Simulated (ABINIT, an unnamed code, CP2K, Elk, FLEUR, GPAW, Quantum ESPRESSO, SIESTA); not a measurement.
Ca2Si (Fm-3m, 3 atoms in the cell) computed with different codes at matched settings

Self-consistent single point, at a second geometry (lattice scaled by 0.98). First geometry:

```yaml
crystal:
  lattice:
    - [0.00000, 3.58523, 3.58523]
    - [3.58523, 0.00000, 3.58523]
    - [3.58523, 3.58523, 0.00000]
  atoms:
    - { symbol: Ca, position: [0.75000, 0.75000, 0.75000] }
    - { symbol: Ca, position: [0.25000, 0.25000, 0.25000] }
    - { symbol: Si, position: [0.00000, 0.00000, 0.00000] }
```

Shared settings, as the unnamed code writes them: kpoints.mp_grid.grid = 8 8 8; scf.occupations.method = fixed. Potentials and cutoffs stand in the table.

```tsv
code	model	ΔF from the first geometry (meV/atom)	pressure (GPa)	gap on the mesh (eV)	cutoff
ABINIT	PBEsol, PAW (JTH v2.0 PBE PAW, files made for PBE)	-1.0	1.08	0.429	20 Ha
CP2K	PBEsol, GPW, DZVP-MOLOPT-SR-GTH basis, GTH-PBE potentials (GTH_POTENTIALS)	12.2	2.43	0.421	grid 500 Ry
FLEUR	PBEsol, all-electron FLAPW (FLEUR), scalar-relativistic valence	-0.8	–	0.427	Kmax 3.8 1/bohr
unnamed code	PBEsol, PAW files made with PBE	-1.2	1.12	0.426	420 eV
SIESTA	GGA PBEsol, numerical atomic orbitals TZP, PseudoDojo PBEsol standard norm-conserving potentials (rewritten from UPF to PSML)	64.1	7.40	0.450	grid 350 Ry
Quantum ESPRESSO	PBEsol, GBRV 1.5 ultrasoft (PBESOL) pseudopotentials	-1.3	1.11	0.427	40 Ry
Elk	PBEsol, all-electron FP-LAPW, Elk's shipped species files, APW+lo basis with extra local orbitals	-0.2	–	0.424	rgkmax 8
GPAW	PBEsol, GPAW PAW datasets PBEsol (made by gpaw-setup)	1.1	1.32	0.436	600 eV
```

A dash marks a value that a program does not give, or that is left out as unsure.

Gaps are read on the mesh.

The spread over the programs that give each value: ΔF from the first geometry within 65.4 meV/atom; pressure within 6.32 GPa; gap on the mesh within 0.029 eV.

CP2K and SIESTA use small atom-centred bases, whose incompleteness enters pressures, forces and empty levels differently from a plane-wave cutoff. FLEUR and Elk treat all electrons, but the usual bases taken here (sphere radii, linearisation, local orbitals, empty states) were not tested for convergence, so the values are no reference for the others. The unnamed code's pressure is given at a fixed set of plane waves, as the other plane-wave codes print theirs. In the pressure, CP2K (by 1.32) and SIESTA (by 6.29) lie more than 1 GPa from the median of the plane-wave programs.

The starting cell comes from a database of computed structures (which also holds hypothetical and non-ambient phases and stackings), without a prior relaxation at this level. For this run, on top of that: lattice scaled by 0.98.

Keys are those of the unnamed code.
